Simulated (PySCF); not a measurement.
Gas-phase reaction: SnBr2 + Cl2 ⇌ SnCl2 + Br2

Energies from PySCF, thermal terms from the rigid-rotor harmonic-oscillator model, ideal gas at 1 bar. † marks an energy on the PBE0/def2-TZVP geometry and frequencies; other levels use their own. CCSD(T) freezes the core. All species are closed-shell singlets. Sn: scalar-relativistic def2 core potential, no spin-orbit coupling. Br: all electrons, no relativistic terms. CCSD(T) isn't extrapolated to the basis-set limit; its ΔH°(298 K) is -54.2 kJ in def2-SVP and -54.5 kJ in def2-TZVPP. The harmonic model lacks anharmonicity and excited electronic states, which grow with temperature; levels with a mode under 35 cm⁻¹ are left out. Soft modes under 120 cm⁻¹ make the harmonic entropy rough for SnBr2, SnCl2.

```
level                ΔE electronic, kJ  ΔH°(298 K), kJ  ΔS°(298 K), J/K  ΔG°(1600 K), kJ
-------------------  -----------------  --------------  ---------------  ---------------
CCSD(T)/def2-SVP†                  -54             -54               -1              -53
CCSD(T)/def2-TZVPP†                -54             -54               -1              -54
M06-2X/def2-TZVP†                  -52             -52               -1              -51
PBE/def2-SVP                       -63             -63               -1              -61
PBE0/def2-TZVP                     -51             -51               -1              -50
LDA/def2-TZVP†                     -46             -47               -1              -46
```
ΔH° is lowest at PBE/def2-SVP and highest at LDA/def2-TZVP†. No reference value is set beside these.
